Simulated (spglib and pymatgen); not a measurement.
Simulated powder pattern, Co Kα, λ = 1.79026 Å (kinematic, ideal powder, no thermal factors, no anomalous dispersion; the 14 strongest lines at most, above 1 %, up to 2θ = 90°):

| 2θ (°) | I/Imax (%) |
|---|---|
| 35.08 | 15 |
| 40.88 | 95 |
| 41.34 | 100 |
| 41.73 | 88 |
| 47.71 | 13 |
| 50.79 | 99 |
| 60.92 | 32 |
| 66.87 | 22 |
| 67.44 | 19 |
| 68.77 | 13 |
| 74.13 | 19 |
| 82.95 | 14 |
| 88.87 | 22 |
| 89.65 | 16 |

Task: To which candidate does the pattern belong?
A. Ga3Ni5Ge2, Cmcm (No. 63), a = 3.9048 Å, b = 12.1355 Å, c = 11.1550 Å, α = β = γ = 90.00°
B. Ce2Ni3Ge5, Ibam (No. 72), a = 9.7432 Å, b = 11.7346 Å, c = 5.9405 Å, α = β = γ = 90.00°
C. Ho3NiGe2, Pnma (No. 62), a = 11.3272 Å, b = 4.1468 Å, c = 11.2406 Å, α = β = γ = 90.00°
D. Ce3NiGe2, Pnma (No. 62), a = 11.8020 Å, b = 4.1920 Å, c = 11.3949 Å, α = β = γ = 90.00°

Result: B, Ce2Ni3Ge5, Ibam (No. 72), a = 9.7432 Å, b = 11.7346 Å, c = 5.9405 Å, α = β = γ = 90.00°

Other candidates: Ho3NiGe2, DFT-relaxed, Materials Project mp-1190282; Ga3Ni5Ge2, DFT-relaxed, Materials Project mp-29749; Ce3NiGe2, DFT-relaxed, Materials Project mp-1191014.

Structure: Materials Project mp-1213960, relaxed with DFT. Analysis: spglib and pymatgen, 0.01 Å.
